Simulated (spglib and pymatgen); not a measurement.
Film: ScNiSn, Pnma (No. 62), a = 6.6624 Å, b = 4.3113 Å, c = 7.3933 Å, α = β = γ = 90.00°.

Substrate: TiO2, P4₂/mnm (No. 136), a = b = 4.5998 Å, c = 2.9592 Å, α = β = γ = 90.00°; face (110).

Problem. Find a small coincidence cell for low-index faces of ScNiSn on TiO2 (110), and its misfit.

Solution. One answer among several that fit: lattice matching after Zur and McGill, cells up to 250 Å², about 3 % in length and 1 % in angle, strain as put on the film; geometry alone, chemistry at the interface ignored.

```json
[
 {"film face": "(100)", "film meshes": "6", "substrate meshes": "10", "area (Å²)": "192.5", "side 1 (Å)": "13.01", "side 2 (Å)": "14.80", "angle (°)": "90.0", "strain 1 (%)": "+0.6", "strain 2 (%)": "+0.1"},
 {"film face": "(010)", "film meshes": "2", "substrate meshes": "5", "area (Å²)": "96.3", "side 1 (Å)": "6.51", "side 2 (Å)": "14.80", "angle (°)": "90.0", "strain 1 (%)": "-2.4", "strain 2 (%)": "+0.1"},
 {"film face": "(001)", "film meshes": "2", "substrate meshes": "3", "area (Å²)": "57.8", "side 1 (Å)": "6.51", "side 2 (Å)": "8.88", "angle (°)": "90.0", "strain 1 (%)": "-2.4", "strain 2 (%)": "+3.0"},
 {"film face": "(110)", "film meshes": "none", "substrate meshes": "–", "area (Å²)": "–", "side 1 (Å)": "–", "side 2 (Å)": "–", "angle (°)": "–", "strain 1 (%)": "–", "strain 2 (%)": "–"}
]
```

TiO2: Structure: Materials Project mp-2657, relaxed with DFT.

The structure is the DFT-relaxed one (GGA, GGA+U or r2SCAN) of Materials Project entry mp-5186. (spglib and pymatgen; tolerance 0.01 Å.)
